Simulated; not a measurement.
# Minibands of CdSe/MgSe superlattices

Aim: gap, minibands and decay constants of CdSe/MgSe superlattices of several periods. The crystals are CdSe zinc blende(001) and MgSe zinc blende(001), on a common net of side 4.313 Å (-1.6 % and +1.7 % against typed lattice constants near PBE's). Layer spacings come from each crystal relaxed along the normal on that net, and the joins take bond lengths estimated from both crystals. The stacks are then relaxed. The first steps treat the bulk crystals alone. r2SCAN has lattice constants of its own, so the true strain differs.

Program: an electronic-structure code. Level of theory: r2SCAN DFT, plane waves, PAW files, in the first sound run; inputs show where later runs differ. Results are calculated unless marked as measured.

Report form: the programs' logs are mostly left out.

## (1) Starting point

The structure is tetragonal, space group I-4m2 (No. 119). Conventional cell: a = 4.313 Å, b = 4.313 Å, c = 6.270 Å, α = 90.00°, β = 90.00°, γ = 90.00°. Nearest to Cd lie 4 Se at 2.67 Å. Nearest to Se lie 4 Cd at 2.67 Å. Farther neighbours and most contacts between anions are not listed.

## (2) Relaxing along the normal, strain -0.0162, crystal CdSe zinc blende(001)

The crystal is held to the common net and relaxed along the normal.

Input file input.yaml:

```yaml
crystal:
  lattice:
    - [4.313, 0.0, 0.0]
    - [0.0, 4.313, 0.0]
    - [0.0, 0.0, 6.2703478338]
  atoms:
    - { symbol: Cd, position: [0.0, 0.0, 0.0] }
    - { symbol: Se, position: [0.5, 0.0, 0.25] }
    - { symbol: Cd, position: [0.5, 0.5, 0.5] }
    - { symbol: Se, position: [0.0, 0.5, 0.75] }
kpoints:
  mp_grid: { grid: [6, 6, 4] }
scf:
  occupations: { method: fixed }
  max_iter: 120
hamiltonian:
  xc: r2scan
output: {}
relax:
  f_tol: 0.01
  max_steps: 40
  cell: { fix: [a, b, angles] }
```

On the command line:

```bash
$ dft run input.yaml --threads 4 --pin off --max-ram 10240MiB --backend cpu --events-out ev --progress --plain --runs-dir out
```

Wall time 22 s (4 threads of Arm Neoverse V1, shared host); peak memory 0.64 GiB.

The steps of the relaxation:

```
step  energy less that of the first step (eV)  largest force component (eV/Å)  pressure (GPa)  volume (Å³)
   1                                   0.0000                          0.0000           -0.57       116.64
   2                                  -0.0051                          0.0000            0.22       114.90
   3                                  -0.0051                          0.0000            0.17       115.01
  4*                                  -0.0048                          0.0000            0.16       115.01
```

Relaxation steps marked * repeat the geometry before them on a plane-wave basis chosen anew for their cell, so energy and pressure can jump there.

The run keeps the 16 symmetry operations that it works with, so distortions that break them were not tested.

```
conventional cell, symmetrised  before  after  change
                         a (Å)   4.313  4.313  +0.0 %
                         b (Å)   4.313  4.313  +0.0 %
                         c (Å)   6.270  6.182  -1.4 %
              volume (Å³/atom)   29.16  28.75  -1.4 %
```

The relaxed structure:

```cif
data_structure
_symmetry_space_group_name_H-M 'P 1'
_symmetry_Int_Tables_number 1
_cell_length_a 4.3130
_cell_length_b 4.3130
_cell_length_c 6.1825
_cell_angle_alpha 90.000
_cell_angle_beta 90.000
_cell_angle_gamma 90.000
_cell_volume 115.01
loop_
_atom_site_label
_atom_site_type_symbol
_atom_site_fract_x
_atom_site_fract_y
_atom_site_fract_z
_atom_site_occupancy
Cd1 Cd 0.00000 0.00000 0.00000 1
Se2 Se 0.50000 0.00000 0.25000 1
Cd3 Cd 0.50000 0.50000 0.50000 1
Se4 Se 0.00000 0.50000 0.75000 1
```

This step gave:

* free energy: -27495.6692 eV
* Fermi energy: 6.880 eV
* pressure: 0.1628 GPa

The cell shrank by 1.4 % in volume.

## (3) The bulk crystal and its band edges, strain -0.0162, crystal CdSe zinc blende(001)

The band edges of this cell are searched, off the mesh as well.

input.yaml: that of step 2 with these lines changed.

```diff
@@ -4,3 +4,3 @@
     - [0.0, 4.313, 0.0]
-    - [0.0, 0.0, 6.2703478338]
+    - [0.0, 0.0, 6.1824712697]
   atoms:
@@ -12,2 +12,3 @@
   mp_grid: { grid: [6, 6, 4] }
+  band_path: { path: [VBM, CBM], npoints: 24 }
 scf:
@@ -17,6 +18,7 @@
   xc: r2scan
-output: {}
-relax:
-  f_tol: 0.01
-  max_steps: 40
-  cell: { fix: [a, b, angles] }
+output:
+  eigenvalues: true
+checkpoint:
+  write: CdSe.run
+  compress: false
+  write_wavefunctions: false
```

The job ended after 23 s (4 threads; peak memory 0.62 GiB; 91 s of CPU time).

Numbers from this step:

| Property | Result |
| --- | --- |
| gap on the k-mesh | 1.031 eV |
| gap on path | 1.031 eV, by band count; negative where bands overlap |
| edge places on path | 0, 0 1/A along the path |

Levels at VBM (eV): -7.94, -7.89, -7.89, -7.77, -7.77, -7.72, -7.43, -4.04, -1.78, -1.78, -0.04, 0.00, 0.00, 1.03, 3.52, 4.21, 6.47, 6.47, 6.48.

The searched edges give 1.03 eV, as on the mesh.

## (4) Relaxing along the normal, strain 0.0166, crystal MgSe zinc blende(001)

System of this step: MgSe. It takes space group I-4m2 (No. 119, tetragonal). Conventional cell: a = 4.313 Å, b = 4.313 Å, c = 5.930 Å, α = 90.00°, β = 90.00°, γ = 90.00°. Nearest to Mg lie 4 Se at 2.62 Å. Nearest to Se lie 4 Mg at 2.62 Å. Farther neighbours and most contacts between anions are not listed.

Input file input.yaml:

```yaml
crystal:
  lattice:
    - [4.313, 0.0, 0.0]
    - [0.0, 4.313, 0.0]
    - [0.0, 0.0, 5.9303478338]
  atoms:
    - { symbol: Mg, position: [0.0, 0.0, 0.0] }
    - { symbol: Se, position: [0.5, 0.0, 0.25] }
    - { symbol: Mg, position: [0.5, 0.5, 0.5] }
    - { symbol: Se, position: [0.0, 0.5, 0.75] }
kpoints:
  mp_grid: { grid: [6, 6, 4] }
scf:
  occupations: { method: fixed }
  max_iter: 120
hamiltonian:
  xc: r2scan
output: {}
relax:
  f_tol: 0.01
  max_steps: 40
  cell: { fix: [a, b, angles] }
```

It took 16 s on 4 threads; peak memory 0.57 GiB.

Step by step:

```
step  energy less that of the first step (eV)  largest force component (eV/Å)  pressure (GPa)  volume (Å³)
   1                                   0.0000                          0.0000           -2.17       110.32
   2                                  -0.0205                          0.0000           -1.05       107.35
   3                                  -0.0216                          0.0000           -0.71       106.51
  4*                                  -0.0213                          0.0000           -0.71       106.51
```

Relaxation steps marked * repeat the geometry before them on a plane-wave basis chosen anew for their cell, so energy and pressure can jump there.

Forces are held to the 16 operations that the run works with; a distortion that breaks them can't arise in this run.

```
conventional cell, symmetrised  before  after  change
                         a (Å)   4.313  4.313  +0.0 %
                         b (Å)   4.313  4.313  +0.0 %
                         c (Å)   5.930  5.726  -3.4 %
              volume (Å³/atom)   27.58  26.63  -3.4 %
```

The relaxed structure:

```cif
data_structure
_symmetry_space_group_name_H-M 'P 1'
_symmetry_Int_Tables_number 1
_cell_length_a 4.3130
_cell_length_b 4.3130
_cell_length_c 5.7258
_cell_angle_alpha 90.000
_cell_angle_beta 90.000
_cell_angle_gamma 90.000
_cell_volume 106.51
loop_
_atom_site_label
_atom_site_type_symbol
_atom_site_fract_x
_atom_site_fract_y
_atom_site_fract_z
_atom_site_occupancy
Mg1 Mg 0.00000 0.00000 0.00000 1
Se2 Se 0.50000 0.00000 0.25000 1
Mg3 Mg 0.50000 0.50000 0.50000 1
Se4 Se 0.00000 0.50000 0.75000 1
```

Numbers from this step:

```
free energy  : -14814.9174 eV
Fermi energy : 3.850 eV
pressure     : -0.7067 GPa
```

## (5) The bulk crystal and its band edges, strain 0.0166, crystal MgSe zinc blende(001)

The band edges of the next crystal.

input.yaml: that of step 4 with these lines changed.

```diff
@@ -4,3 +4,3 @@
     - [0.0, 4.313, 0.0]
-    - [0.0, 0.0, 5.9303478338]
+    - [0.0, 0.0, 5.7258166895]
   atoms:
@@ -12,2 +12,3 @@
   mp_grid: { grid: [6, 6, 4] }
+  band_path: { path: [VBM, CBM], npoints: 24 }
 scf:
@@ -17,6 +18,7 @@
   xc: r2scan
-output: {}
-relax:
-  f_tol: 0.01
-  max_steps: 40
-  cell: { fix: [a, b, angles] }
+output:
+  eigenvalues: true
+checkpoint:
+  write: MgSe.run
+  compress: false
+  write_wavefunctions: false
```

Wall time 17 s (4 threads); peak memory 0.55 GiB.

Numbers from this step:

| Item | Value |
| --- | --- |
| gap on the k-mesh | 3.154 eV |
| gap on path | 3.154 eV, by band count; negative where bands overlap |

Levels at VBM (eV): -2.79, -1.40, -1.40, -0.16, -0.16, 0.00, 3.15, 3.72, 5.07, 7.66, 7.66, 7.67.

The searched edges give 3.15 eV, as on the mesh.

## (6) Relaxation, stack CdSe 6 / MgSe 6, atomic layers of each crystal 6×6

System of this step: CdSe (6) / MgSe (6). The cell holds 12 atoms: 3 Cd, 6 Se and 3 Mg. Its edges and angles: a = 4.313 Å, b = 4.313 Å, c = 17.864 Å, α = 90.0°, β = 90.0°, γ = 90.0°. Regions: 0: CdSe, 6 atoms (3 Cd and 3 Se); 1: MgSe, 6 atoms (3 Mg and 3 Se). The structure's axis is c.

The stack is relaxed at a fixed cell, since the spacings at the joins were only estimated. The total length stays as laid.

Input file input.yaml:

```yaml
crystal:
  lattice:
    - [4.313, 0.0, 0.0]
    - [0.0, 4.313, 0.0]
    - [0.0, 0.0, 17.8635974778]
  atoms:
    - { symbol: Cd, position: [0.0, 0.0, 0.0] }
    - { symbol: Se, position: [0.5, 0.0, 0.0865233232] }
    - { symbol: Cd, position: [0.5, 0.5, 0.1730466463] }
    - { symbol: Se, position: [0.0, 0.5, 0.2595699695] }
    - { symbol: Cd, position: [0.0, 0.0, 0.3460932927] }
    - { symbol: Se, position: [0.5, 0.0, 0.4326166158] }
    - { symbol: Mg, position: [0.5, 0.5, 0.5144993136] }
    - { symbol: Se, position: [0.0, 0.5, 0.5946317827] }
    - { symbol: Mg, position: [0.0, 0.0, 0.6747642517] }
    - { symbol: Se, position: [0.5, 0.0, 0.7548967208] }
    - { symbol: Mg, position: [0.5, 0.5, 0.8350291899] }
    - { symbol: Se, position: [0.0, 0.5, 0.915161659] }
kpoints:
  mp_grid: { grid: [6, 6, 2] }
scf:
  occupations: { method: fixed }
  max_iter: 120
hamiltonian:
  xc: r2scan
output:
  eigenvalues: false
  forces: true
relax:
  f_tol: 0.02
  max_steps: 40
```

Wall time 2.4 min (4 threads); peak memory 2 GiB.

Relaxation path:

```
step  energy less that of the first step (eV)  largest force component (eV/Å)
   1                                   0.0000                          0.2003
   2                                  -0.0050                          0.1149
   3                                  -0.0069                          0.0039
   4                                  -0.0069                          0.0040
```

Forces are held to the 4 operations that the run works with; a distortion that breaks them can't arise in this run.

The atoms that moved most (Å):

```
atom     dx     dy      dz  length
 Se6  0.000  0.000   0.025   0.025
Se12  0.000  0.000  -0.024   0.024
 Mg7  0.000  0.000  -0.018   0.018
 Cd5  0.000  0.000   0.018   0.018
 Se8  0.000  0.000  -0.017   0.017
 Se4  0.000  0.000   0.016   0.016
 Mg9  0.000  0.000  -0.015   0.015
 Cd3  0.000  0.000   0.015   0.015
```

This step gave:

| Property | Result |
| --- | --- |
| free energy | -63465.8797 eV |
| Fermi energy | 5.513 eV |

The largest force component on a free atom ends at 0.0040 eV/Å.

## (7) Band edges of the superlattice, atomic layers of each crystal 6×6

The band edges of this cell are searched, off the mesh as well. The next step's energy window follows from its gap.

Input file input.yaml:

```yaml
crystal:
  lattice:
    - [4.313, 0.0, 0.0]
    - [0.0, 4.313, 0.0]
    - [0.0, 0.0, 17.8635974778]
  atoms:
    - { symbol: Cd, position: [0.0, 0.0, 0.000710745] }
    - { symbol: Se, position: [0.5, 0.0, 0.0873161413] }
    - { symbol: Cd, position: [0.5, 0.5, 0.17388724] }
    - { symbol: Se, position: [0.0, 0.5, 0.260451583] }
    - { symbol: Cd, position: [0.0, 0.0, 0.3470842991] }
    - { symbol: Se, position: [0.5, 0.0, 0.4340336959] }
    - { symbol: Mg, position: [0.5, 0.5, 0.5134950025] }
    - { symbol: Se, position: [0.0, 0.5, 0.5936627275] }
    - { symbol: Mg, position: [0.0, 0.0, 0.6739080787] }
    - { symbol: Se, position: [0.5, 0.0, 0.7541378986] }
    - { symbol: Mg, position: [0.5, 0.5, 0.8343305026] }
    - { symbol: Se, position: [0.0, 0.5, 0.9138148511] }
kpoints:
  mp_grid: { grid: [6, 6, 2] }
  band_path: { path: [VBM, CBM], npoints: 24 }
scf:
  occupations: { method: fixed }
  max_iter: 120
hamiltonian:
  xc: r2scan
output:
  eigenvalues: true
  write_potential: true
  write_density: true
  volumetric_format: npy
  elf: true
```

Elapsed: 5.4 min, on 4 threads; peak memory 3 GiB.

This step gave:

| Property | Result |
| --- | --- |
| gap on the k-mesh | 1.796 eV |
| gap on path | 1.796 eV, by band count; negative where bands overlap |

Levels at VBM (eV): -7.89, -7.89, -7.88, -7.81, -7.81, -7.74, -7.72, -7.72, -7.64, -7.64, -7.56, -7.55, -7.54, -7.51, -7.36, -3.63, -2.94, -2.81, -1.76, -1.75, -1.50, -1.50, -1.45, -1.45, -1.32, -1.32, -0.79, -0.79, -0.56, -0.55, -0.09, 0.00, 0.00, 1.80, 3.41, 3.54, 3.68, 4.17, 4.25, 4.47.

Valence density in the ca plane at fractional y = 0.000, with atoms of Cd and Se and Mg within 0.2 Å of it. It is the smooth field of the valence electrons, not physical close to the nuclei.

Values in e/Å³, 6 rows by 16 columns, each cell a mean:
```
 6  0  0  0  0  8  1  0  0  0  4  2  0  0  0  4
 0  1  0  0  0  0  1  0  0  0  0  0  1  0  0  0
 1 13  1  0  0  0  6  8  0  0  0  4 10  0  0  0
 1  7  0  0  0  0  4  4  0  0  0  2  6  0  0  0
 1  0  0  0  0  1  0  0  0  0  0  0  0  0  0  0
 9  0  0  0  0 12  2  0  0  0  7  3  0  0  0  5
```
Columns run along c (17.9 Å), rows up along a (4.3 Å). Atoms in or near the plane, at fractional coordinates: Cd at (0.00, 0.00), Se at (0.09, 0.50), Cd at (0.35, 0.00), Se at (0.43, 0.50), Mg at (0.67, 0.00), Se at (0.75, 0.50).

Electrostatic potential energy in the ca plane at fractional y = 0.000, with atoms of Cd and Se and Mg within 0.2 Å of it. With pseudopotentials it is smooth inside the atoms' cores, unlike the true potential.

Ten even steps from '0' (-22 eV) to '9' (11 eV), each cell a mean:
```
01489999999983000379999999861003799999999720
24789999999986323689999999986346889999999853
77755799999998777765689999988777656899999987
97333379999999998434369999999985343699999999
96366359999999997356448999999983565489999999
97355369999999998346349999999984464489999999
88533589999999888633479999999886334799999998
56777899999998656777899999987667778999999975
02689999999985101589999999874115799999999841
00489999999973000379999999861002789999999720
```
Columns run along c (17.9 Å; values clipped at the 3rd and 97th percentile), rows up along a (4.3 Å). Atoms in or near the plane, at fractional coordinates: Cd at (0.00, 0.00), Se at (0.09, 0.50), Cd at (0.35, 0.00), Se at (0.43, 0.50), Mg at (0.67, 0.00), Se at (0.75, 0.50).

ELF in the ca plane at fractional y = 0.000, with atoms of Cd and Se and Mg within 0.2 Å of it. It is the smooth field of the valence electrons, not physical close to the nuclei.

Ten even steps from '0' (0.01) to '9' (0.85), each cell a mean:
```
86211100000013686311100000003442121000001147
43256530000012443246531000000113786410000124
23798863000001122688874100000259998751000111
48977886200000137987887300001699878884000001
69832797200000158841698510002699515986100002
58854886200000148963798510002699636985100001
26998875100001125898886200001489988873000011
22478752000011222378763000000026998630000122
64224310000013565223310000001331464200000135
96311000000014797411000000003332010000001248
```
Columns run along c (17.9 Å), rows up along a (4.3 Å). Atoms in or near the plane, at fractional coordinates: Cd at (0.00, 0.00), Se at (0.09, 0.50), Cd at (0.35, 0.00), Se at (0.43, 0.50), Mg at (0.67, 0.00), Se at (0.75, 0.50).

The searched edges give 1.80 eV, as on the mesh.

(Part 1 of 3 ends here.)

[Logs are printed without paths, hosts, clocks, repeated set-up lines and the standing remarks that a program may print on its own settings, such as how far it seeks lower states.]

[Hosts, paths, dates, database ids (printed as entryN), source tags and the programs' standing remarks are cut or masked in the printed files.]
